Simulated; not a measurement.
A self-consistent single point of NaAsF6 (R-3, 8 atoms in the cell) with the unnamed code.

Method of the run: PBE0, default PAW files made with PBE (plane waves; the unnamed code).

```yaml
crystal:
  lattice:
    - [2.52105, 1.45553, 4.65693]
    - [-2.52105, 1.45553, 4.65693]
    - [0.00000, -2.91106, 4.65693]
  atoms:
    - { symbol: Na, position: [0.50000, 0.50000, 0.50000] }
    - { symbol: As, position: [0.00000, 0.00000, 0.00000] }
    - { symbol: F, position: [0.34813, 0.07606, 0.79001] }
    - { symbol: F, position: [0.65187, 0.92394, 0.20999] }
    - { symbol: F, position: [0.79001, 0.34813, 0.07606] }
    - { symbol: F, position: [0.20999, 0.65187, 0.92394] }
    - { symbol: F, position: [0.07606, 0.79001, 0.34813] }
    - { symbol: F, position: [0.92394, 0.20999, 0.65187] }
```

Reference input (self-consistent single point, DFT, HSE06, plane waves, default PAW files made with PBE): basis.ecutwfc = 420 eV; kpoints.mp_grid.grid = 3 3 3; hamiltonian.xc = hse06; hamiltonian.pseudopotentials = {kind: paw} (the program's default PAW files); scf.occupations.method = gaussian; scf.occupations.width = 0.01 eV. This run's input differs from it in these lines:

Input for the unnamed code:
```diff
@@ -19,3 +19,3 @@
 hamiltonian:
-  xc: hse06
+  xc: pbe0
   pseudopotentials: { kind: paw }
```

The program printed (abridged):

```
   [... inner SCF lines left out ...]
SCF 1 stopped early in 2 iterations: F = -11194.789841 eV  dr2 = 9.92e-5
Functional: x = 0.75 pbe(κ = 0.804, μ = 0.2195149727645171) + 0.25 exact, c = pbe(β = 0.06672455060314922)
Exchange kernel: α = 0.2500, full range, Wigner–Seitz truncation, v(0) = 6827.5440 eV·Å³, q-mesh 3×3×3, nearest image of the exchange supercell L = 15.13 Å, …
SCF 2 stopped early in 6 iterations: F = -11195.990828 eV  dr2 = 2.11e-6
hybrid outer 1: dexx = +2.747e-2 eV, tail = 2.59e-4 eV
   [... lines left out ...]
hybrid outer 2: dexx = +2.082e-6 eV, tail = 8.28e-8 eV, Δε = 4.32e-3 eV (about 1.52e-4 eV left of the loop's levels), ΔF = 1.14e-2 eV/Å (tail 1.89e-3)
Exchange kernel: α = 0.2500, full range, Wigner–Seitz truncation, v(0) = 6827.5440 eV·Å³, q-mesh 3×3×3, nearest image of the exchange supercell L = 15.13 Å, …
SCF 4 converged in 2 iterations: F = -11195.991844 eV  dr2 = 3.70e-10
hybrid outer 3: dexx = +1.074e-9 eV, tail = 1.03e-9 eV, Δε = 4.52e-5 eV (about 8.25e-6 eV left of the loop's levels), ΔF = 2.95e-4 eV/Å (tail 1.67e-4)
hybrid SCF converged: 3 outer / 13 inner (+2 warm-up), last move |dexx| = 1.07e-9 eV, tail = 1.03e-9 eV
Stability not checked (fock_operator)
Free energy (F): -11195.991844 eV
Frozen-core exchange: fock
Internal energy: -11195.991844 eV  (E = F + TS)
E sigma→0 (E₀):  -11195.991844 eV
Fermi energy:    2.638061 eV
--- Forces (eV/Å), atoms counted from 1 ---
  atom   1  Na     0.00000000     0.00000000     0.00000000
  atom   2  As    -0.00000000     0.00000000    -0.00000000
  atom   3  F      0.07984834     0.05708035     0.06787074
  atom   4  F     -0.07984834    -0.05708035    -0.06787074
   [... lines left out ...]
  atom   8  F     -0.00950887     0.09769088    -0.06787073
--- Stress (GPa, compression-positive) ---
        3.221403       0.000000       0.000000
       -0.000000       3.221403      -0.000000
       -0.000000      -0.000000       3.360481
  P = ⅓ Tr σ = 3.2678 GPa (32.678 kbar)
  The stress holds the Pulay correction. Without it, at fixed plane waves, as pw.x and ABINIT print it: P = 2.9089 GPa
```

The run converged, with 15 iterations in all over 4 SCF loops. Against the reference run the pressure hardly changes (3.23 to 3.27 GPa), the largest force goes from 0.111 to 0.119 eV/Å and the gap on the mesh goes from 8.611 to 9.393 eV.

The starting cell comes from a database of computed structures (which also holds hypothetical and non-ambient phases and stackings), without a prior relaxation at this level. Its lattice was rescaled by a random factor within 2.5 % of one. With a pressure of about 3 GPa the cell is away from its equilibrium volume at this level. The unnamed code's pressure includes its estimate of the finite-basis (Pulay) stress.

Cost on one core of a shared machine: roughly 40 s.
